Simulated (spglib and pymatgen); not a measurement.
## Cu₃P in P-3c1

Space group P-3c1 (No. 165); a = b = 6.9579 Å, c = 7.1484 Å, α = β = 90.00°, γ = 120.00°

| atom | site | symmetry | x | y | z |
|---|---|---|---|---|---|
| Cu | 12g | 1 | 0.3850 | 0.3172 | 0.0792 |
| Cu | 4d | 3.. | 0.3333 | 0.6667 | 0.1733 |
| Cu | 2b | -3.. | 0.0000 | 0.0000 | 0.0000 |
| P | 6f | .2. | 0.3197 | 0.3197 | 0.7500 |

Task: Expand the sites to the full conventional cell.

Result: 24 atoms, in fractional coordinates:

```json
[
 {"atom": "Cu", "x": "0.0678", "y": "0.3850", "z": "0.9208"},
 {"atom": "Cu", "x": "0.0678", "y": "0.6828", "z": "0.4208"},
 {"atom": "Cu", "x": "0.3172", "y": "0.3850", "z": "0.4208"},
 {"atom": "Cu", "x": "0.3172", "y": "0.9322", "z": "0.9208"},
 {"atom": "Cu", "x": "0.3850", "y": "0.0678", "z": "0.5792"},
 {"atom": "Cu", "x": "0.3850", "y": "0.3172", "z": "0.0792"},
 {"atom": "Cu", "x": "0.6150", "y": "0.6828", "z": "0.9208"},
 {"atom": "Cu", "x": "0.6150", "y": "0.9322", "z": "0.4208"},
 {"atom": "Cu", "x": "0.6828", "y": "0.0678", "z": "0.0792"},
 {"atom": "Cu", "x": "0.6828", "y": "0.6150", "z": "0.5792"},
 {"atom": "Cu", "x": "0.9322", "y": "0.3172", "z": "0.5792"},
 {"atom": "Cu", "x": "0.9322", "y": "0.6150", "z": "0.0792"},
 {"atom": "Cu", "x": "0.3333", "y": "0.6667", "z": "0.1733"},
 {"atom": "Cu", "x": "0.3333", "y": "0.6667", "z": "0.6733"},
 {"atom": "Cu", "x": "0.6667", "y": "0.3333", "z": "0.3267"},
 {"atom": "Cu", "x": "0.6667", "y": "0.3333", "z": "0.8267"},
 {"atom": "Cu", "x": "0.0000", "y": "0.0000", "z": "0.0000"},
 {"atom": "Cu", "x": "0.0000", "y": "0.0000", "z": "0.5000"},
 {"atom": "P", "x": "0.0000", "y": "0.3197", "z": "0.2500"},
 {"atom": "P", "x": "0.0000", "y": "0.6803", "z": "0.7500"},
 {"atom": "P", "x": "0.3197", "y": "0.0000", "z": "0.2500"},
 {"atom": "P", "x": "0.3197", "y": "0.3197", "z": "0.7500"},
 {"atom": "P", "x": "0.6803", "y": "0.0000", "z": "0.7500"},
 {"atom": "P", "x": "0.6803", "y": "0.6803", "z": "0.2500"}
]
```

Coordinates from mp-359 of the Materials Project (computed, not measured). Worked out with spglib and pymatgen to 0.01 Å.
